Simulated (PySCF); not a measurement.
Homolysis of single bonds, series formyl-X. Isolated molecules, 0 K electronic values unless said otherwise. One relaxed conformer stands for each flexible species; it need not be the lowest. Strings in code marks are SMILES.

The highest occupied spin orbital from two functionals at the same geometries (PBE0-D3(BJ)/def2-TZVP), both in PySCF: PBE-D3(BJ)/def2-TZVP and TPSSh-D3(BJ)/def2-TZVP. 

```csv
species,PBE-D3(BJ)/def2-TZVP (eV),TPSSh-D3(BJ)/def2-TZVP (eV)
radical fragment (`[CH3]`),-5.38,-6.06
radical fragment (`[O]C=O`),-7.78,-8.39
radical fragment (`C[O]`),-5.93,-6.85
radical fragment (`[NH2]`),-7.06,-7.84
radical fragment (`O=[C]C=O`),-5.18,-5.80
radical fragment (`[SH]`),-6.12,-6.76
```

Over these rows, drawn at random from the members with no instability flagged (it was tested for open shells, ions and some series alone), PBE minus TPSSh-D3(BJ): mean +0.71 eV, from +0.61 eV to +0.92 eV.
